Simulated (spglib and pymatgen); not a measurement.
A powder of Ho3CuSiS7 is hexagonal.

Simulated powder pattern, Ag Kα, λ = 0.560885 Å (kinematic, ideal powder, no thermal factors, no anomalous dispersion; the 18 strongest lines at most, above 1 %, up to 2θ = 30°):

```
2θ (°)  I/Imax (%)
------  ----------
3.77            22
6.78            31
8.63            33
9.42           100
9.98            36
11.29           29
11.90           20
12.65           19
13.08           47
13.59           21
13.62           45
14.75           46
15.09           50
17.31           28
17.72           29
18.24           29
18.59           20
23.99           26
```

Question: Assign Miller indices and find the cell.

Answer: Centring P, a = b = 9.849 Å, c = 5.704 Å, α = β = 90.00°, γ = 120.00°. Lines: 3.77° (1 0 -1 0), 6.78° (1 0 -1 1), 8.63° (1 1 -2 1), 9.42° (2 0 -2 1), 9.98° (1 2 -3 0)+(2 1 -3 0), 11.29° (0002), 11.90° (1 0 -1 2), 12.65° (3 0 -3 1), 13.08° (2 2 -4 0), 13.59° (2 0 -2 2), 13.62° (1 3 -4 0)+(3 1 -4 0), 14.75° (3 1 -4 1)+(1 3 -4 1), 15.09° (1 2 -3 2)+(2 1 -3 2), 17.31° (2 2 -4 2), 17.72° (1 3 -4 2)+(3 1 -4 2), 18.24° (1 4 -5 1)+(4 1 -5 1), 18.59° (2 0 -2 3), 23.99° (5 1 -6 2)+(1 5 -6 2). The structure behind the pattern has space group P6₃ (No. 173); the lines alone need not fix it.

The structure is the DFT-relaxed one (GGA, GGA+U or r2SCAN) of Materials Project entry mp-17486. Worked out with spglib and pymatgen to 0.01 Å.
